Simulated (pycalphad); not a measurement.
CALPHAD calculation (pycalphad, COST 507 light-alloy database (1999)), 1 atm. These are 1990s assessments: newer ones move some temperatures and phases. Diffusion is slow at the low end, where real alloys seldom reach equilibrium.

**Al-28.28Li-1.5Cu (at.%): equilibrium cooling sequence**

```csv
T (K),phases above,phases below
889.7,liquid,ALLI + liquid
858.0,ALLI + liquid,ALLI + fcc + liquid
839.0,ALLI + fcc + liquid,ALCULI_T2 + ALLI + fcc
```

Changes were sought between steps of 20 K, so a narrower field can be missed.

Database names, with the compositions (at.%) that they take in these runs: ALLI: Al 53 Li 46; ALCULI_T2: Al 57 Li 32 Cu 11.
